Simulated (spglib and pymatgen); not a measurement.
Space group Cmcm (No. 63); a = 5.931 Å, b = 6.951 Å, c = 7.052 Å, α = 90.00°, β = 90.00°, γ = 90.00°

```csv
atom,site,symmetry,x,y,z
K,4a,2/m..,0.0000,0.0000,0.0000
H,4c,m2m,0.0000,0.5584,0.2500
C,4c,m2m,0.0000,0.3982,0.2500
O,8g,..m,0.1909,0.3143,0.2500
```

**Question.** Decompose the zone-centre vibrations into irreducible representations and say which are IR or Raman active.

**Answer.** Point group mmm, 10 atoms in the primitive cell, 30 modes. Γ = 4Ag + 4B1g + B2g + 3B3g + 2Au + 5B1u + 6B2u + 5B3u. Acoustic: B1u + B2u + B3u. IR active: 4B1u + 5B2u + 4B3u. Raman active: 4Ag + 4B1g + B2g + 3B3g. Silent: 2Au. (Labels as in phonopy's character tables, standard setting.)

Structure: Materials Project mp-643989, relaxed with DFT. Analysis: spglib and pymatgen, 0.01 Å.
